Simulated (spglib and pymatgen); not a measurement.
## CeAsRuO in P4/nmm

Space group P4/nmm, origin choice 1 (No. 129); a = 4.106 Å, b = 4.106 Å, c = 8.090 Å, α = 90.00°, β = 90.00°, γ = 90.00°

| atom | site | symmetry | x | y | z |
|---|---|---|---|---|---|
| Ce | 2c | 4mm | 0.5000 | 0.0000 | 0.1451 |
| As | 2c | 4mm | 0.0000 | 0.5000 | 0.3394 |
| Ru | 2b | -4m2 | 0.5000 | 0.5000 | 0.5000 |
| O | 2a | -4m2 | 0.0000 | 0.0000 | 0.0000 |

Q: Expand the sites to the full conventional cell.

A: 8 atoms, in fractional coordinates:

| atom | x | y | z |
|---|---|---|---|
| Ce | 0.0000 | 0.5000 | 0.8549 |
| Ce | 0.5000 | 0.0000 | 0.1451 |
| As | 0.0000 | 0.5000 | 0.3394 |
| As | 0.5000 | 0.0000 | 0.6606 |
| Ru | 0.0000 | 0.0000 | 0.5000 |
| Ru | 0.5000 | 0.5000 | 0.5000 |
| O | 0.0000 | 0.0000 | 0.0000 |
| O | 0.5000 | 0.5000 | 0.0000 |

Coordinates from mp-1080105 of the Materials Project (computed, not measured). Worked out with spglib and pymatgen to 0.01 Å.
